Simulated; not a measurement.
# Quick settings and what they miss: Co2S3 (P1, 10 atoms in the cell)

Self-consistent single point.

```xyz
10
Lattice="2.8333 1.6358 5.0096 -2.8333 1.6358 5.0096 0.0000 -3.2717 5.0096" Properties=species:S:1:pos:R:3 pbc="T T T"
Co     0.0142     0.0020    12.7639
Co     0.0244     0.0273     2.2701
Co     0.0056    -0.0037     9.7752
Co     0.0156     0.0363     5.2780
S      1.9621     0.1491     8.7385
S     -2.0023    -0.1696     6.2475
S     -1.1280     1.6191     8.7588
S      1.1069    -1.6455     6.2817
S     -0.8364    -1.7933     8.7708
S      0.8379     1.7783     6.2602
```

Method of the run: PBEsol, default PAW files made with PBE (plane waves).

Base settings: basis.ecutwfc = 30.9 Ry; kpoints.mp_grid.grid = 5 5 5; hamiltonian.xc = pbesol; hamiltonian.pseudopotentials = {kind: paw} (the program's default PAW files); scf.occupations.method = cold; scf.occupations.width = 0.0147 Ry.

Tight run (finer mesh or higher cutoff; not a proven limit): basis.ecutwfc: 30.9 Ry → 43.4 Ry; kpoints.mp_grid.grid: 5 5 5 → 7 7 7; scf.convergence.dr2_threshold: default (1e-07 eV) → 1e-09 eV. It gave Fermi level (on the code's own zero) 11.84 eV; pressure -5.28 GPa; largest force (vector length) 0.814 eV/Å.

Quick runs, as changes from the base:
- A: the base itself
- B: basis.ecutwfc: 30.9 Ry → 24.6 Ry; kpoints.mp_grid.grid: 5 5 5 → 2 2 2; scf.occupations.method: cold → gaussian; scf.occupations.width: 0.0147 Ry → 0.01 Ry; scf.convergence.dr2_threshold: default (1e-07 eV) → 0.001 eV
- C: kpoints.mp_grid.grid: 5 5 5 → 4 4 4; scf.occupations.width: 0.0147 Ry → 0.01 Ry; scf.convergence.dr2_threshold: default (1e-07 eV) → 0.0001 eV
- D: basis.ecutwfc: 30.9 Ry → 21.7 Ry; kpoints.mp_grid.grid: 5 5 5 → 4 4 4; scf.occupations.method: cold → gaussian; scf.occupations.width: 0.0147 Ry → 0.01 Ry

Energies are extrapolated to zero smearing width, which holds to low order in the width alone.

The count of work is k-points × plane waves × bands × iterations; it is no time. 

Pressures in the table are the program's without its Pulay estimate, at a fixed set of plane waves; the tight run's value above holds the estimate.

The starting cell comes from a database of computed structures (which also holds hypothetical and non-ambient phases and stackings), without a prior relaxation at this level. Its atoms were displaced at random from the sites of space group no. 167. Spin polarisation is off, so a magnetic state, if there is one, cannot be reached. In the base run, with a pressure of about -5 GPa the cell is away from its equilibrium volume at this level.

```csv
run,energy less tight (meV/atom),pressure less tight (GPa),largest miss in a force vector (eV/Å),count of work / tight
A,1.1,-0.07,0.006,0.20
B,50.6,-6.23,0.209,0.012
C,1.5,0.03,0.022,0.063
D,316.1,-28.14,0.069,0.059
```

Among the runs at the tight run's level, the energy misses run from 1.1 to 316.1 meV/atom.

Left out of this page: 2 runs of the series outside the window shown, repeating another row's setting, or not comparable.

Keys are those of the program.
